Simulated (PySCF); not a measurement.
Gas-phase reaction: 2 CH2Cl2 + C3H6 (propylene) ⇌ CCl4 + C4H10 (n-butane)

Method: PySCF energies (xtb for GFN2) plus ideal-gas RRHO corrections (1 bar). 'Table' is the NASA 1993 thermochemical table (part measured, part estimated). † marks an energy on the PBE0/def2-TZVP geometry and frequencies; other levels use their own. MP2 freezes the core. All species are closed-shell singlets. MP2 isn't extrapolated to the basis-set limit.

Levels: a) MP2/def2-SVP†; b) ωB97X-V/def2-TZVP†; c) GFN2-xTB; d) PBE0/def2-SVP†; e) HF/def2-TZVP†.

Q: Order the levels by the distance of their ΔH°(298 K) from the table for this reaction, closest first.

A: b (-9 kJ), d (-27 kJ), a (-41 kJ), e (+60 kJ), c (-75 kJ)

The table gives -51 kJ. The order holds for this reaction alone, and for the 1993 entries, some of which have been revised since.
